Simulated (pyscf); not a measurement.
`[OH][SiH2][O][SiH3]` + `[Br][B]([Br])[Br]` → `[SiH3][O][SiH2][O][B]([Br])[Br]` + `[BrH]`, a four-centre exchange (singlet surface; H–O, B–Br broken, B–O, Br–H formed). Structures and frequencies: ωB97X-D3(BJ)/def2-SVP in PySCF. Energies in eV from the separated reactants.

Small-basis levels: PySCF, no dispersion term, spherical d functions. 

### Question
In single points BP86/6-31G*+LANL2DZ puts the saddle at 0.36 eV and the reaction energy at -0.57 eV. Should these be trusted to within a few kcal/mol? Compare with ωB97M-D3(BJ)/def2-TZVP.

### Answer
ωB97M-D3(BJ)/def2-TZVP gives ΔE‡ = 0.30 eV and ΔE = -0.79 eV. BP86/6-31G*+LANL2DZ lies 0.05 eV over it in the barrier and 0.22 eV over it in the reaction energy, so on this step it does not hold to within 0.13 eV. ωB97M-D3(BJ)/def2-TZVP has limits of its own. On the reactant side the descent ends in an adduct with a B–O contact (not fully relaxed), 0.61 eV under the separated species and 0.86 eV under the saddle at ωB97X-D3(BJ)/def2-TZVP. What is counted as formed (B–O) is already present as a longer contact in the reactant adduct; forming that adduct is a step of its own. One saddle was located; it need not be the lowest between these sides. In the def2 sets elements up to Kr have no core potential.
